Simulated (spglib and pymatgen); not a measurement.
```cif
data_Ni8P4Zr2
_chemical_formula_sum 'Zr2 Ni8 P4'
_space_group_name_H-M_alt 'P42/mnm'
_space_group_IT_number 136
_space_group_name_Hall '-P 4n 2n'
_cell_length_a 6.89747
_cell_length_b 6.89747
_cell_length_c 3.54093
_cell_angle_alpha 90.000
_cell_angle_beta 90.000
_cell_angle_gamma 90.000
loop_
_atom_site_label
_atom_site_type_symbol
_atom_site_symmetry_multiplicity
_atom_site_Wyckoff_symbol
_atom_site_fract_x
_atom_site_fract_y
_atom_site_fract_z
_atom_site_occupancy
Zr1 Zr 2 b 0.00000 0.00000 0.50000 1
Ni1 Ni 8 i 0.08395 0.33412 0.00000 1
P1 P 4 g 0.28061 0.28061 0.50000 1
```

Problem. Do the factor-group analysis of the Γ-point phonons.

Solution. Point group 4/mmm, 14 atoms in the primitive cell, 42 modes. Γ = 3A1g + 3A2g + 3B1g + 3B2g + 3Eg + A1u + 3A2u + 3B1u + B2u + 8Eu. Acoustic: A2u + Eu. IR active: 2A2u + 7Eu. Raman active: 3A1g + 3B1g + 3B2g + 3Eg. Silent: 3A2g + A1u + 3B1u + B2u. (Labels as in phonopy's character tables, standard setting.)

Problem. Can this crystal be polar, piezoelectric or chiral, and how many independent tensor components has it?

Solution. Point group: 4/mmm
Centre of inversion: yes
Chiral (Sohncke) group: no
Spontaneous polarisation: forbidden
Dielectric tensor: 2 independent; non-zero ε11, ε22, ε33
Piezoelectric tensor: all zero
Elastic tensor: 6 independent; non-zero C11, C12, C13, C22, C23, C33, C44, C55, C66

(Cartesian frame: a along x, b in the xy plane; Voigt indices.)

Structure: Materials Project mp-505598, relaxed with DFT. Worked out with spglib and pymatgen to 0.01 Å.
